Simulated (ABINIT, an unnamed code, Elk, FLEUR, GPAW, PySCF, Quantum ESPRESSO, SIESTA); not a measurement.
## Code comparison for CaSe (Fm-3m, 2 atoms in the cell)

Self-consistent single point.

```xyz
2
Lattice="0.0000 3.0400 3.0400 3.0400 0.0000 3.0400 3.0400 3.0400 0.0000" Properties=species:S:1:pos:R:3 pbc="T T T"
Ca     0.0000     0.0000     0.0000
Se     3.0400     3.0400     3.0400
```

Shared settings, as the unnamed code writes them: kpoints.mp_grid.grid = 4 4 4; scf.occupations.method = fixed. Potentials and cutoffs stand in the table.

| code | model | pressure (GPa) | gap on the mesh (eV) | cutoff |
|---|---|---|---|---|
| Quantum ESPRESSO | PBE, SSSP 1.1.2 efficiency (PBE) pseudopotentials | -2.50 | 2.193 | 40 Ry |
| ABINIT | PBE, norm-conserving pseudopotentials (PseudoDojo nc-sr-05 PBE standard) | -2.52 | 2.197 | 43 Ha |
| PySCF | PBE, Gaussian basis gth-dzvp-molopt-sr, GTH pseudopotentials gth-pbe, FFT density fitting with multigrid | – | 2.226 | grid 110 Ha |
| FLEUR | PBE, all-electron FLAPW (FLEUR), scalar-relativistic valence | – | 2.197 | Kmax 4 1/bohr |
| GPAW | PBE, GPAW PAW datasets PBE (gpaw-data 1.0.1) | -2.35 | 2.210 | 550 eV |
| Elk | PBE, all-electron FP-LAPW, Elk's shipped species files, APW+lo basis with extra local orbitals | – | 2.206 | rgkmax 8 |
| SIESTA | GGA PBE, numerical atomic orbitals DZP, PseudoDojo PBE standard norm-conserving potentials (rewritten from UPF to PSML) | 3.04 | 2.653 | grid 400 Ry |
| unnamed code | PBE, default PAW files | -2.49 | 2.197 | default |

A dash marks a value that a program does not give, or that is left out as unsure.

Gaps are read on the mesh.

The spread over the programs that give each value: pressure within 5.56 GPa; gap on the mesh within 0.460 eV.

PySCF and SIESTA use small atom-centred bases, whose incompleteness enters pressures, forces and empty levels differently from a plane-wave cutoff. FLEUR and Elk treat all electrons, but the usual bases taken here (sphere radii, linearisation, local orbitals, empty states) were not tested for convergence, so the values are no reference for the others. The unnamed code's pressure is given at a fixed set of plane waves, as the other plane-wave codes print theirs. In the pressure, SIESTA (by 5.54) lies more than 1 GPa from the median of the plane-wave programs. In the gap, SIESTA (by 0.455) lies more than 0.12 eV from the median of the plane-wave programs.

On the base mesh (6 6 6) the same programs gave: the unnamed code pressure -2.57 GPa, gap on the mesh 2.205 eV; Quantum ESPRESSO pressure -2.58 GPa, gap on the mesh 2.201 eV; ABINIT pressure -2.60 GPa, gap on the mesh 2.205 eV; GPAW pressure -2.43 GPa, gap on the mesh 2.218 eV; PySCF gap on the mesh 2.236 eV; Elk gap on the mesh 2.214 eV; FLEUR gap on the mesh 2.205 eV; SIESTA pressure 2.98 GPa, gap on the mesh 2.658 eV.

The starting cell comes from a database of computed structures (which also holds hypothetical and non-ambient phases and stackings), without a prior relaxation at this level. Its lattice was rescaled by a random factor within 2.5 % of one.

Left out of this page: CP2K (on another mesh).

Keys are those of the unnamed code.
